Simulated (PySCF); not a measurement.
Gas-phase reaction: Sb + 3 CH3 ⇌ Sb(CH3)3

Energies from PySCF (xtb for GFN2), thermal terms from the rigid-rotor harmonic-oscillator model, ideal gas at 1 bar. † marks an energy on the PBE0/def2-TZVP geometry and frequencies; other levels use their own. MP2 freezes the core. Open shells (unrestricted): Sb (multiplicity 4), CH3 (multiplicity 2); the rest are closed-shell singlets. GFN2 has no spin-polarisation term. Sb: scalar-relativistic def2 core potential, no spin-orbit coupling. MP2 isn't extrapolated to the basis-set limit.

```tsv
level	ΔH°(298 K), kJ
BLYP/def2-TZVP†	-631
GFN2-xTB	[?]
M06-2X/def2-TZVP†	-623
MP2/def2-SVP†	[?]
MP2/def2-TZVPP†	-683
PBE0/def2-SVP†	-653
PBE0/def2-TZVP	[?]
ωB97M-V/def2-TZVP†	-687
ωB97X-V/def2-TZVP†	[?]
```

Q: What belongs in the gaps?

A: 
- GFN2-xTB, ΔH°(298 K), kJ: -864
- MP2/def2-SVP†, ΔH°(298 K), kJ: -605
- PBE0/def2-TZVP, ΔH°(298 K), kJ: -658
- ωB97X-V/def2-TZVP†, ΔH°(298 K), kJ: -714
